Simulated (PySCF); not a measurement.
Gas-phase reaction: C3H4 (allene) + 4 AlH(CH3)2 + HF → Al(CH3)2F + 3 Al(CH3)3

Energies from PySCF, thermal terms from the rigid-rotor harmonic-oscillator model, ideal gas at 1 bar. † marks an energy on the PBE0/def2-TZVP geometry and frequencies; other levels use their own. MP2 freezes the core. 6-31G* has spherical d functions here. All species are closed-shell singlets. B3LYP is the form with VWN-RPA correlation. AlH(CH3)2, Al(CH3)2F: computed as isolated molecules; such fragments, hydroxides, amides, oligomers or adducts are transient or little studied in the gas. MP2 isn't extrapolated to the basis-set limit.

```tsv
level	ΔH°(298 K), kJ
B3LYP/6-31G*	-575
HF/6-31G*	-547
M06-2X/def2-TZVP†	?
MP2/def2-SVP†	?
MP2/def2-TZVPP†	-586
PBE0/def2-QZVP†	?
```

Some entries are withheld; supply them.


- M06-2X/def2-TZVP†, ΔH°(298 K), kJ: -592
- MP2/def2-SVP†, ΔH°(298 K), kJ: -572
- PBE0/def2-QZVP†, ΔH°(298 K), kJ: -571
